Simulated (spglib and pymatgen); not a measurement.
ScNiSn: one structure

The cell below is in an arbitrary setting: basis, origin, orientation and order of atoms are not standard.

```
ScNiSn
1.0
    2.97943     1.10576    -1.68540
   -6.75272    -0.02229    -4.27411
    0.73981     5.26397     4.76139
Ni Sc Sn
3 3 3
Direct
  0.34345   0.81898   0.23848
  0.01012   0.48565   0.57181
  0.17679   0.15232   0.90514
  0.17679   0.15232   0.30386
  0.77807   0.75360   0.50642
  0.57551   0.55104   0.90514
  0.94466   0.42019   0.17301
  0.67679   0.15232   0.63727
  0.40892   0.88445   0.90514
```

Reduce this cell to its standard setting and name the space group.

Hexagonal, point group -6m2, Pearson symbol hP9; the primitive cell holds 9 atoms. Sites, in one of the equivalent choices of origin:

Space group P-62m (No. 189); a = b = 7.1363 Å, c = 3.5973 Å, α = β = 90.00°, γ = 120.00°

| atom | site | symmetry | x | y | z |
|---|---|---|---|---|---|
| Sc | 3f | m2m | 0.0000 | 0.3987 | 0.0000 |
| Ni | 1a | -62m | 0.0000 | 0.0000 | 0.0000 |
| Ni | 2d | -6.. | 0.3333 | 0.6667 | 0.5000 |
| Sn | 3g | m2m | 0.2679 | 0.2679 | 0.5000 |

Coordinates from mp-1078355 of the Materials Project (computed, not measured). Analysis: spglib and pymatgen, 0.01 Å.
